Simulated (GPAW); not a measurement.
A self-consistent single point of SiO₂ (P4_2/mnm, 6 atoms in the cell) with GPAW.

Computed with PBEsol, GPAW PAW datasets PBEsol (made by gpaw-setup) (plane waves; GPAW).

```
CELL_PARAMETERS angstrom
      4.22222     0.00000     0.00000
      0.00000     4.22222     0.00000
      0.00000     0.00000     2.69697
ATOMIC_POSITIONS crystal
  Si 0.00000 0.00000 0.00000
  Si 0.50000 0.50000 0.50000
  O  0.30600 0.30600 0.00000
  O  0.80600 0.19400 0.50000
  O  0.19400 0.80600 0.50000
  O  0.69400 0.69400 0.00000
```

Reference input (self-consistent single point, DFT PBE, plane waves, GPAW PAW datasets PBE (gpaw-data 1.0.1)): mode = pw; ecut = 950 eV; xc = PBE; kpts = 5 5 8; mesh shift (steps) = 0 0 0; occupations.name = fermi-dirac; occupations.width = 0.05 eV; nbands = -6; convergence.bands = -4; symmetry.symmorphic = false; symmetry.tolerance = 0.0005; maxiter = 150. This run's input differs from it in these lines:

```diff
@@ -17,3 +17,3 @@
 calc = GPAW(mode=PW(950),
-            xc='PBE',
+            xc='PBEsol',
             kpts={'size': (5, 5, 8), 'gamma': True},
```

Its files differ too (potentials: GPAW PAW datasets PBEsol (made by gpaw-setup)).

Output (repeated stretches shortened):

```
     iter     time        total  log10-change:
                         energy   eigst   dens
iter:   1 --:--:--   -53.323987   +0.45
iter:   2 --:--:--   -52.376137   -0.50  -0.79
iter:   3 --:--:--   -49.509900   -0.38  -0.84
iter:   4 --:--:--   -49.576970   -0.94  -1.18
iter:   5 --:--:--   -49.520189   -1.34  -1.36
iter:   6 --:--:--   -49.502613   -2.42  -2.00
iter:   7 --:--:--   -49.508953   -2.66  -2.69
iter:   8 --:--:--   -49.502026c  -3.01  -2.25
iter:   9 --:--:--   -49.502039c  -4.00  -3.43
iter:  10 --:--:--   -49.502231c  -4.17  -3.30
iter:  11 --:--:--   -49.502035c  -4.22  -3.01
iter:  12 --:--:--   -49.502020c  -5.07  -3.61
iter:  13 --:--:--   -49.502019c  -5.55  -4.13c
iter:  14 --:--:--   -49.502019c  -6.04  -4.45c
iter:  15 --:--:--   -49.502019c  -6.43  -4.41c
iter:  16 --:--:--   -49.502019c  -6.70  -4.54c
iter:  17 --:--:--   -49.502019c  -6.80  -4.30c
iter:  18 --:--:--   -49.502019c  -7.65c -4.87c
Converged after 18 iterations.

Dipole moment: (-0.000000, -0.000000, -0.000000) |e|*Ang

Energy contributions relative to reference atoms: (reference = -23879.261166)

Kinetic:        +41.637725
Potential:      -36.631626
External:        +0.000000
XC:             -55.345623
Entropy (-ST):   -0.000000
Local:           +0.837505
SIC:             +0.000000
--------------------------
Free energy:    -49.502019
Extrapolated:   -49.502019

Showing only first 2 kpts
 Kpt  Band  Eigenvalues  Occupancy
  0    14      7.34799    2.00000
  0    15      8.18600    2.00000
  0    16     13.22063    0.00000
  0    17     14.58139    0.00000

  1    14      7.19716    2.00000
  1    15      8.00407    2.00000
  1    16     13.96700    0.00000
  1    17     15.64997    0.00000

Fermi level: 9.40312

Gap: 5.035 eV
Transition (v -> c):
   [... lines left out ...]
  0 Si    0.00000   -0.00000    0.00000
  1 Si    0.00000    0.00000    0.00000
  2 O     0.03401    0.03401    0.00000
  3 O     0.03401   -0.03401    0.00000
  4 O    -0.03401    0.03401    0.00000
  5 O    -0.03401   -0.03401    0.00000

Stress tensor:
     0.012981     0.000000     0.000000
     0.000000     0.012981     0.000000
     0.000000     0.000000     0.012433
Stress (GPa, Voigt): [2.0799 2.0799 1.9921 0.     0.     0.    ]
```

The run converged in 18 iterations. GPAW prints stress with tension positive. Against the reference run the largest force goes from 0.018 to 0.048 eV/Å and the gap on the mesh goes from 5.089 to 5.035 eV.

At such cutoffs GPAW's stress carries a finite-basis (Pulay) error, which enters relaxed cells too; its log prints stress with tension positive.

The starting cell has typed, rounded lattice constants, without a prior relaxation at this level. Its lattice was rescaled by a random factor within 2.5 % of one.

Cost on one core of a shared machine: roughly 70 s.
